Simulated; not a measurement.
# How Sr2PH (model structure) absorbs and reflects light

Aim: the dielectric function of Sr2PH (model structure), and the optical constants that follow from it. The cell was made here by substitution or stacking, whether or not such a phase is known. It was built so: All Ba replaced by Sr and N replaced by P in the R-3m structure of Ba2HN. The cell given below was relaxed beforehand with the program.

Method: DFT, PBE, plane-wave PAW, default files, scalar-relativistic, independent-particle optical response without local fields.

### Step 1. Set-up

It takes space group R-3m (No. 166, trigonal). Conventional cell: a = 4.383 Å, b = 4.383 Å, c = 19.346 Å, α = 90.00°, β = 90.00°, γ = 120.00°. Nearest to Sr lie 3 P at 2.97 Å and 3 H at 3.03 Å. Nearest to P lie 6 Sr at 2.97 Å. H has 6 Sr at 3.03 Å nearest. All Ba replaced by Sr and N replaced by P in the R-3m structure of Ba2HN. Farther neighbours are not listed.

### Step 2. Ground state and bands

First the ground state: is it a metal or has it a gap?

This step: DFT, PBE, plane-wave PAW, default files, scalar-relativistic, ground state.

Input file input.yaml:

```yaml
crystal:
  lattice:
    - [2.191398436, 1.2652044769, 6.448621712]
    - [-2.191398436, 1.2652044769, 6.448621712]
    - [0.0, -2.5304089538, 6.448621712]
  atoms:
    - { symbol: Sr, position: [0.7524664149, 0.7524664149, 0.7524664149] }
    - { symbol: Sr, position: [0.2475335851, 0.2475335851, 0.2475335851] }
    - { symbol: P, position: [0.5, 0.5, 0.5] }
    - { symbol: H, position: [0.0, 0.0, 0.0] }
kpoints:
  mp_grid: { grid: [6, 6, 6] }
  band_path:
    path:
      - [[0.0, 0.0, 0.0], [0.5, 0.0, 0.0], [0.5, 0.19232901, -0.19232901]]
      - [[0.80767099, 0.5, 0.19232901], [0.5, 0.5, 0.5], [0.0, 0.0, 0.0], [0.34616451, 0.0, -0.34616451]]
      - [[0.65383549, 0.34616451, 0.0], [0.5, 0.5, 0.0], [0.65383549, 0.65383549, 0.19232901], [0.5, 0.5, 0.5]]
      - [[0.5, 0.0, 0.0], [0.80767099, 0.34616451, 0.34616451]]
    npoints: 7
scf:
  occupations: { method: fermi_dirac, width: 0.05 }
  n_extra_bands: 8
hamiltonian:
  xc: pbe
  pseudopotentials: { kind: paw }
output:
  forces: true
  stress: true
  populations: true
  write_bands: true
  write_density: true
  write_potential: true
  elf: true
  volumetric_format: npy
```

Launch:

```console
$ dft run input.yaml --threads 2 --pin off --max-ram 5120MiB --backend cpu --events-out ev --progress --plain --runs-dir out
```

Numbers of over 12 decimals in the logs are rounded to 6 here.

Output:

```text
basis.fft_grid_basis auto: the FFT boxes are laid along the combinations [[1, -1, 0], [0, 1, 0], [0, -1, 1]] of the cell's own vectors, 4.383, 6.927 and 4.383 Å long. The dense box has 30×48×30 points. Along the cell's own vectors, as sized, it would have 48×48×48, 2.56 times as many. Of the 12 symmetry operations that the crystal satisfies within crystal.symmetry.tolerance (time reversal apart; of a slab, those that [...]
scf.n_extra_bands = 8 over 13 filled bands (N_el = 26.0): the run solves 21 bands
Engine: dft, aarch64-unknown-linux-gnu
Pseudopotentials: kind: paw
Pseudopotential: Sr, paw, valence charge 10, recommended cutoff 420 eV (normal), Sr.paw
Pseudopotential: P, paw, valence charge 5, recommended cutoff 420 eV (normal), P.paw
Pseudopotential: H, paw, valence charge 1, recommended cutoff 420 eV (normal), H.paw
Functional definition: PBE
  parameter kappa = 0.804
  parameter beta = 0.066725
  exchange = pbe_x(kappa = kappa, mu = beta*pi^2/3)
  correlation = pbe_c(beta = beta)
Crystal: 4 atoms, lattice volume = 107.275 Å³
Basis set: ecut = 420 eV, 2121 PW (Γ), FFT grids on a1−a2, a2, −a2+a3, exchange–correlation on 60×96×60 points (8 copies of the dense FFT grid, shifted against one another)
Bands: 21, of which v1, the nominal top of the filled ones, is band 13 counted from 1 (12 counted from 0)
Symmetry: 12 space group operations
Space group: R-3m (ITA 166), of the structure as read, at distance tolerance 4.8e-5 Å
k-points: 32 of 216
Non-local potential: Sr, projectors of the file, l = 0: 3, l = 1: 2, l = 2: 2
Non-local potential: P, projectors of the file, l = 0: 2, l = 1: 2, l = 2: 2
Non-local potential: H, projectors of the file, l = 0: 2, l = 1: 1
PAW form: soft (Blöchl's): semilocal exchange-correlation on the pseudo side does not see the compensation charge
PAW one-centre angular grid: Sr, 110 points (default); XC on 64 Gauss nodes
PAW one-centre angular grid: P, 110 points (default); XC on 64 Gauss nodes
PAW one-centre angular grid: H, 110 points (default); XC on 64 Gauss nodes
Initial density: superposition of atomic densities (neutral atoms: chi_scale 0, normalization atom), corrected by the library's trained network
Initial wavefunctions: pseudopotential atomic-orbital guess
Functional: x = pbe(κ = 0.804, μ = 0.219515), c = pbe(β = 0.066725)
SCF iter   1: F=—  HF=-7863.218602 eV  |F-HF|=—  |Δ(HF+E_count)|=         —  Δρ=1.30e-3  dr2=3.22e-3  ethr=1.77e-3  ⟨swp⟩=9.7  Hψ=4994  notcnv=0  defer=7
preconditioner: auto → Resta (q_TF=auto, 2.154 Å⁻¹)  ε∞=2.3  [insulator: Δε(μ)=1.347 eV  Ē_g=14.546 eV  σ=0.050 eV  W_gap=1.00  n_scr=22 (ndim 8)  ℏωp=16.8 eV  f_vac=0.000  D(μ)=0.00/eV (n_scr^D=0)  ε∞_Penn≈2.3]
SCF iter   2: F=—  HF=-7863.219320 eV  |F-HF|=—  |Δ(HF+E_count)|=   7.18e-4  Δρ=8.97e-4  dr2=9.19e-4  ethr=1.24e-5  ⟨swp⟩=2.7  Hψ=1521  notcnv=0  defer=43
SCF iter   3: F=—  HF=-7863.219508 eV  |F-HF|=—  |Δ(HF+E_count)|=   1.89e-4  Δρ=4.01e-4  dr2=2.03e-4  ethr=3.53e-6  ⟨swp⟩=2.4  Hψ=953  notcnv=0  defer=43
SCF iter   4: F=—  HF=-7863.219647 eV  |F-HF|=—  |Δ(HF+E_count)|=   1.39e-4  Δρ=1.82e-4  dr2=6.13e-5  ethr=7.81e-7  ⟨swp⟩=3.0  Hψ=966  notcnv=0  defer=43
SCF iter   5: F=—  HF=-7863.219662 eV  |F-HF|=—  |Δ(HF+E_count)|=   1.42e-5  Δρ=9.70e-5  dr2=1.48e-5  ethr=2.36e-7  ⟨swp⟩=2.0  Hψ=768  notcnv=0  defer=43
SCF iter   6: F=—  HF=-7863.219658 eV  |F-HF|=—  |Δ(HF+E_count)|=   3.44e-6  Δρ=2.97e-5  dr2=1.27e-6  ethr=5.70e-8  ⟨swp⟩=2.2  Hψ=944  notcnv=0  defer=43
SCF iter   7: F=-7863.219658 eV  HF=-7863.219658 eV  |F-HF|=2.32e-8  |Δ(HF+E_count)|=   3.76e-7  Δρ=4.07e-6  dr2=3.00e-8  ethr=3.85e-10  ⟨swp⟩=17.0  Hψ=6090  notcnv=0
SCF 1 converged in 7 iterations: F = -7863.219658 eV  dr2 = 3.00e-8
  greatest PAW one-centre occupation: 0.987 electrons in one spin orbital (limit 2), on the Sr atom at site 1 (counted from 0), in its partial waves of l = 0
NSCF: frozen V_eff on 67 k-points
SCF converged after 7 iterations
Free energy (F): -7863.219658 eV
Harris-Foulkes:  -7863.219658 eV  (|F-HF|=2.32e-8)
Internal energy: -7863.219658 eV  (E = F + TS)
E sigma→0 (E₀):  -7863.219658 eV
Entropy (-TS):   -0.000000 eV (-0.000 meV/atom)
Fermi energy:    6.114506 eV
--- Per-component energies (eV) ---
  E_band       = -220.506390
  E_kinetic    = 572.647991
  E_local      = -1507.654461  (includes V_loc(G=0)·N_el)
  E_nonlocal   = 439.140847
  E_hartree    = 380.580004
  E_xc         = -417.242407
  E_vxc        = -396.561789  (∫ρ·V_xc dr)
  E_paw        = -5959.042027  (= ΣΔE_a)
  E_vpaw       = -89.237591  (= ΣTr[D̂ρ^β])
  E_aug_tail   = -0.001048  (compensation charges beyond the density's cutoff)
  E_ewald      = -1371.648558
  E_smearing   = -0.000000  (= −TS)
  E_closure    = 0.000000  (closes the sum)
  Σ components = -7863.219658   (vs F -7863.219658, Δ=0.00e0)
--- Forces (eV/Å), atoms counted from 1 ---
  atom   1  Sr     0.00000000    -0.00000000     0.00122161
  atom   2  Sr     0.00000000    -0.00000000    -0.00122161
  atom   3  P     -0.00000000    -0.00000000     0.00000000
  atom   4  H     -0.00000000     0.00000000    -0.00000000
  max |Σ_I F_I| component: 3.47e-18 eV/Å
--- Stress (GPa, compression-positive) ---
       -0.001975       0.000000      -0.000000
        0.000000      -0.001975      -0.000000
       -0.000000       0.000000      -0.009296
  P = ⅓ Tr σ = -0.0044 GPa (-0.044 kbar)
--- Band table (eV; the first three rows and the last of 32) ---
  k-point 0: bands = [... 9 lower, 2.5258, 3.8535, 5.3019, 5.3019, 8.8086, 8.8086, 9.3819, 10.0640, ... 4 higher]
  k-point 1: bands = [... 9 lower, 2.5018, 4.1203, 5.1339, 5.3137, 8.2615, 8.5644, 8.9530, 9.5271, ... 4 higher]
  k-point 2: bands = [... 9 lower, 2.6871, 4.4483, 4.7407, 5.3154, 7.2483, 7.9080, 9.3182, 9.5489, ... 4 higher]
  k-point 31: bands = [... 9 lower, 1.9174, 5.1316, 5.3788, 5.3788, 7.8985, 9.0333, 9.0333, 9.3237, ... 4 higher]
--- Löwdin populations: 4 sites ---
  site symbol       q [e]
     0     Sr      8.5255
     1     Sr      8.5255
     2      P      6.7809
     3      H      1.6260
  spilling = 0.020855 (of n_electrons = 26.000000)
```

Wall time 5.2 s (2 threads of Arm Neoverse V1, shared host); peak memory 0.38 GiB; 9.7 s of CPU time.

Reading the cycles: dr2 is the Hartree energy of the density residual (eV), the measure of convergence; HF is the Harris–Foulkes estimate of the energy, which meets the free energy F at convergence.

Read-outs, printed or worked out from the files:

| Property | Result |
| --- | --- |
| free energy | -7863.2197 eV |
| Fermi energy | 6.115 eV |
| gap by band count | 1.345 eV |
| electrons | 26 |
| symmetry operations | 12 |
| pressure | -0.004415 GPa |
| volume | 107.3 Å³ |
| gap on the path | 1.345 eV |
| least direct gap on the path | 1.417 eV |

There is a gap, 1.35 eV on the path, so no carriers' term is needed. The cell is left with a pressure of 0.0 GPa after its relaxation.

Electronic bands along the path, in eV, zero at the Fermi level; v1 is the highest filled band, c1 the lowest empty one:

```tsv
point	v4	v3	v2	v1	c1	c2	c3	c4
Γ	-3.59	-2.26	-0.81	-0.81	2.69	2.69	3.27	3.95
0.57 of the way	-3.51	-1.70	-1.31	-0.80	1.40	1.90	3.09	3.42
L	-3.22	-1.88	-1.22	-0.81	0.61	1.67	3.37	3.39
0.57 of the way	-3.07	-1.82	-1.33	-1.19	0.91	2.19	2.21	4.21
B1	-3.02	-1.77	-1.60	-1.16	1.22	1.79	3.02	3.23
jump to B	-3.02	-1.77	-1.60	-1.16	1.22	1.79	3.02	3.23
0.43 of the way	-3.51	-1.71	-1.31	-0.90	1.57	1.69	3.17	3.26
Z	-4.20	-0.98	-0.74	-0.74	1.78	2.92	2.92	3.21
0.43 of the way	-4.01	-1.50	-0.77	-0.77	2.46	2.89	2.89	3.15
Γ	-3.59	-2.26	-0.81	-0.81	2.69	2.69	3.27	3.95
0.57 of the way	-3.43	-1.46	-1.46	-0.98	1.29	1.84	2.63	3.87
X	-3.01	-1.76	-1.60	-1.17	1.16	1.86	2.89	3.35
jump to Q	-3.01	-1.76	-1.60	-1.17	1.16	1.86	2.89	3.35
0.57 of the way	-3.07	-2.27	-1.20	-1.03	1.15	1.88	3.15	3.67
F	-3.09	-2.40	-1.21	-0.84	1.02	1.91	3.60	4.04
0.43 of the way	-3.09	-2.38	-1.22	-0.83	1.03	1.85	3.60	3.97
P1	-3.11	-2.31	-1.24	-0.83	1.07	1.68	3.61	3.76
0.43 of the way	-3.65	-1.64	-1.26	-0.78	1.49	1.81	3.29	3.47
Z	-4.20	-0.98	-0.74	-0.74	1.78	2.92	2.92	3.21
jump to L	-3.22	-1.88	-1.22	-0.81	0.61	1.67	3.37	3.39
0.43 of the way	-3.19	-2.00	-1.24	-0.81	0.78	1.63	3.39	3.46
P	-3.11	-2.31	-1.24	-0.83	1.07	1.68	3.61	3.76
```

Electrostatic potential energy in the ac plane of the conventional cell at fractional y = 0.000, with atoms of Sr and P and H within 0.2 Å of it. With pseudopotentials it is smooth inside the atoms' cores, unlike the true potential.

Values in eV, 24 rows by 14 columns, each cell a mean:
```
 -6   4   8   8   7   6   6   5   6   7   8   9   7  -1
  9   9   8   7   6   4   3   3   3   5   7   8   9   9
  9   9   9   8   7   5   4   4   5   6   7   8   9   9
  8   8   9   9   9   8   7   7   7   8   9   9   8   8
 -9  -4   1   5   7   8   9   9   9   8   7   4  -1  -7
-63 -59 -31  -5   4   7   9   9   8   6   1 -14 -48 -62
-51 -43 -19  -2   4   7   8   8   8   6   2  -8 -32 -48
  0   2   3   5   7   8   8   8   8   7   6   4   3   1
  7   7   7   7   7   7   7   7   7   7   7   7   7   7
  9   9   8   7   6   4   3   3   4   5   7   8   9   9
  2   4   7   8   7   5   4   3   4   6   7   7   6   3
-54 -41 -14   3   8   8   8   8   8   8   6  -3 -27 -50
-42 -30  -9   4   8   8   7   7   8   8   7   0 -19 -38
  6   7   8   8   6   5   3   3   4   5   7   8   8   7
  9   9   8   7   6   5   4   3   4   5   7   8   8   9
  7   7   7   7   7   7   7   7   7   7   7   7   7   7
 -5  -2   1   4   6   8   8   8   8   7   5   3   0  -4
-61 -54 -27  -4   3   7   8   8   8   5   1 -12 -42 -58
-57 -50 -24  -3   4   7   9   9   8   6   2 -10 -38 -54
 -1   1   4   7   8   8   8   8   8   8   8   6   3   0
  9   9   9   9   8   8   7   7   7   8   9   9   9   9
  9   9   8   8   6   5   3   3   4   6   7   8   9   9
  9   9   9   8   6   5   3   3   4   5   7   8   9   9
-18   0   8   9   8   7   6   6   6   7   8   9   6  -8
```

Valence density in the ac plane of the conventional cell at fractional y = 0.000, with atoms of Sr and P and H within 0.2 Å of it. It is the smooth field of the valence electrons, not physical close to the nuclei.

Ten steps, logarithmic in the rise over the least value, from '_' (0.0 e/Å³) to '@' (2.4 e/Å³), each cell a mean:
```
**++==::..________..::--==**
..........::------::........
______..::--======--::..____
....::::--====++====--::....
##**++----========----==++**
@@@@%%**--::::::::--==##@@@@
@@@@%%++::..........==**%%@@
==--::................::--==
__________..::::....________
::::......::------::......::
++++++==--------------==++++
++**##**==--::::::==++**##**
******++==--::::::--++**##**
++====------------------==++
..........::----::..........
__________....::....________
**++==::..............--==**
@@@@%%**--........::==##@@@@
@@@@%%**------------==##@@@@
++==------==========----==++
__....::--========----::..__
______..::--====----::..____
::::......::::--::......::::
##**==::..________..::--++##
```

(Part 1 of 2 ends here.)

[Logs are printed without paths, hosts, clocks, repeated set-up lines and the standing remarks that a program may print on its own settings, such as how far it seeks lower states.]

[Hosts, paths, dates, database ids (printed as entryN), source tags and the programs' standing remarks are cut or masked in the printed files.]
